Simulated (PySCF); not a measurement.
Gas-phase reaction: InF + 3 BrF → InBr3 + 2 F2

Method: PySCF energies plus ideal-gas RRHO corrections (1 bar). † marks an energy on the PBE0/def2-TZVP geometry and frequencies; other levels use their own. MP2 freezes the core. All species are closed-shell singlets. In: scalar-relativistic def2 core potential, no spin-orbit coupling. Br: all electrons, no relativistic terms. MP2 isn't extrapolated to the basis-set limit.

```csv
level,"ΔH°(298 K), kJ"
MP2/def2-SVP†,(withheld)
PBE/def2-TZVP†,(withheld)
PBE0/def2-QZVP†,135
PBE0/def2-SVP†,(withheld)
PBE0/def2-TZVP,116
ωB97X-V/def2-TZVP†,117
```

Question: Complete the blanks.

Answer: 
- MP2/def2-SVP†, ΔH°(298 K), kJ: 27
- PBE/def2-TZVP†, ΔH°(298 K), kJ: 142
- PBE0/def2-SVP†, ΔH°(298 K), kJ: 64
